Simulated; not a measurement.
Input and output of a self-consistent single point for MgS (Fm-3m, 2 atoms in the cell) (unnamed code).

Method: PBE0, default PAW files made with PBE (plane waves; the unnamed code).

```
MgS
1.0
    0.00000     2.54867     2.54867
    2.54867     0.00000     2.54867
    2.54867     2.54867     0.00000
Mg S
1 1
Direct
  0.00000   0.00000   0.00000
  0.50000   0.50000   0.50000
```

Reference input (self-consistent single point, DFT, PBE0, plane waves, default PAW files made with PBE): basis.ecutwfc = 420 eV; kpoints.mp_grid.grid = 7 7 7; hamiltonian.xc = pbe0; hamiltonian.pseudopotentials = {kind: paw} (the program's default PAW files); scf.occupations.method = fixed. This run's input differs from it in these lines:

Input for the unnamed code:
```diff
@@ -13,3 +13,3 @@
   mp_grid:
-    grid: [7, 7, 7]
+    grid: [5, 5, 5]
 hamiltonian:
```

Output, abridged:

```
   [... inner SCF lines left out ...]
SCF 1 stopped early in 2 iterations: F = -2828.681380 eV  dr2 = 4.15e-6
Functional: x = 0.75 pbe(κ = 0.804, μ = 0.2195149727645171) + 0.25 exact, c = pbe(β = 0.06672455060314922)
Exchange kernel: α = 0.2500, full range, Wigner–Seitz truncation, v(0) = 8936.4424 eV·Å³, q-mesh 5×5×5, nearest image of the exchange supercell L = 18.02 Å, …
SCF 2 stopped early in 6 iterations: F = -2830.090914 eV  dr2 = 1.15e-6
hybrid outer 1: dexx = +3.342e-3 eV, tail = 3.46e-5 eV
Exchange kernel: α = 0.2500, full range, Wigner–Seitz truncation, v(0) = 8936.4424 eV·Å³, q-mesh 5×5×5, nearest image of the exchange supercell L = 18.02 Å, …
SCF 3 converged in 3 iterations: F = -2830.090902 eV  dr2 = 1.83e-9
hybrid outer 2: dexx = +1.366e-7 eV, tail = 2.16e-8 eV, Δε = 2.56e-3 eV (about 1.43e-4 eV left of the loop's levels)
hybrid SCF converged: 2 outer / 9 inner (+2 warm-up), last move |dexx| = 1.37e-7 eV, tail = 2.16e-8 eV
Stability not checked (fock_operator)
Free energy (F): -2830.090903 eV
Frozen-core exchange: fock
Internal energy: -2830.090903 eV  (E = F + TS)
E sigma→0 (E₀):  -2830.090903 eV
Fermi energy:    6.094718 eV
--- Forces (eV/Å), atoms counted from 1 ---
  atom   1  Mg    -0.00000000     0.00000000    -0.00000000
  atom   2  S      0.00000000     0.00000000    -0.00000000
--- Stress (GPa, compression-positive) ---
        5.194026      -0.000000      -0.000000
       -0.000000       5.194026       0.000000
        0.000000       0.000000       5.194026
  P = ⅓ Tr σ = 5.1940 GPa (51.940 kbar)
  The stress holds the Pulay correction. Without it, at fixed plane waves, as pw.x and ABINIT print it: P = 5.1812 GPa
```

The run converged, with 11 iterations in all over 3 SCF loops. Against the reference run the free energy rises by 4.7 meV/atom, the pressure goes from 5.09 to 5.19 GPa and the gap on the mesh goes from 4.907 to 5.131 eV.

The starting cell comes from a database of computed structures (which also holds hypothetical and non-ambient phases and stackings), without a prior relaxation at this level. Its lattice was rescaled by a random factor within 2.5 % of one. With a pressure of about 5 GPa the cell is away from its equilibrium volume at this level. The unnamed code's pressure includes its estimate of the finite-basis (Pulay) stress. Another mesh or the band path of this cell gives a smaller gap, so this value is not converged in the mesh.
